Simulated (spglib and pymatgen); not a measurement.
# TlHg3Sb2Br3 in Pbcm

Space group Pbcm (No. 57); a = 6.7636 Å, b = 13.5180 Å, c = 13.4854 Å, α = β = γ = 90.00°

| atom | site | symmetry | x | y | z |
|---|---|---|---|---|---|
| Tl | 4d | ..m | 0.0019 | 0.7575 | 0.2500 |
| Hg | 4c | 2.. | 0.4671 | 0.2500 | 0.0000 |
| Hg | 4d | ..m | 0.4643 | 0.0132 | 0.2500 |
| Hg | 4a | -1 | 0.0000 | 0.0000 | 0.0000 |
| Sb | 8e | 1 | 0.3717 | 0.0599 | 0.0564 |
| Br | 4d | ..m | 0.5329 | 0.2975 | 0.2500 |
| Br | 4d | ..m | 0.1031 | 0.5094 | 0.2500 |
| Br | 4c | 2.. | 0.1012 | 0.7500 | 0.0000 |

How many optical modes are there at Γ, of which symmetry, and which show in IR and Raman spectra?

Point group mmm, 36 atoms in the primitive cell, 108 modes. Γ = 13Ag + 15B1g + 11B2g + 9B3g + 12Au + 14B1u + 18B2u + 16B3u. Acoustic: B1u + B2u + B3u. IR active: 13B1u + 17B2u + 15B3u. Raman active: 13Ag + 15B1g + 11B2g + 9B3g. Silent: 12Au. (Labels as in phonopy's character tables, standard setting.)

Coordinates from mp-571582 of the Materials Project (computed, not measured). By spglib and pymatgen, symprec 0.01 Å.
